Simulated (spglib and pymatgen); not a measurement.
Space group Ibam (No. 72); a = 5.9501 Å, b = 10.7094 Å, c = 5.0994 Å, α = 90.00°, β = 90.00°, γ = 90.00°

| atom | site | symmetry | x | y | z |
|---|---|---|---|---|---|
| Fe | 4a | 222 | 0.0000 | 0.0000 | 0.2500 |
| Pd | 8j | ..m | 0.3800 | 0.1113 | 0.0000 |
| Se | 8j | ..m | 0.2982 | 0.3561 | 0.0000 |

### Question
List the spots of the zero-order Laue zone for the beam along [110].

### Answer
one of each Friedel pair, out to 0.87 1/Å (kinematic intensities, thin crystal, no double diffraction; above 0.5 % of the strongest):

```json
[
 {"hkl": "2 -2 0", "g (1/Å)": "0.385", "d (Å)": "2.601", "I (%)": "13"},
 {"hkl": "002", "g (1/Å)": "0.392", "d (Å)": "2.550", "I (%)": "100"},
 {"hkl": "1 -1 2", "g (1/Å)": "0.437", "d (Å)": "2.289", "I (%)": "23"},
 {"hkl": "1 -1 -2", "g (1/Å)": "0.437", "d (Å)": "2.289", "I (%)": "23"},
 {"hkl": "2 -2 2", "g (1/Å)": "0.549", "d (Å)": "1.821", "I (%)": "0.8"},
 {"hkl": "2 -2 -2", "g (1/Å)": "0.549", "d (Å)": "1.821", "I (%)": "0.8"},
 {"hkl": "3 -3 0", "g (1/Å)": "0.577", "d (Å)": "1.734", "I (%)": "7.6"},
 {"hkl": "4 -4 0", "g (1/Å)": "0.769", "d (Å)": "1.300", "I (%)": "16"},
 {"hkl": "004", "g (1/Å)": "0.784", "d (Å)": "1.275", "I (%)": "59"},
 {"hkl": "4 -4 2", "g (1/Å)": "0.863", "d (Å)": "1.158", "I (%)": "1.7"},
 {"hkl": "4 -4 -2", "g (1/Å)": "0.863", "d (Å)": "1.158", "I (%)": "1.7"},
 {"hkl": "2 -2 4", "g (1/Å)": "0.874", "d (Å)": "1.145", "I (%)": "2.4"},
 {"hkl": "2 -2 -4", "g (1/Å)": "0.874", "d (Å)": "1.145", "I (%)": "2.4"}
]
```

Coordinates from mp-12466 of the Materials Project (computed, not measured). Worked out with spglib and pymatgen to 0.01 Å.
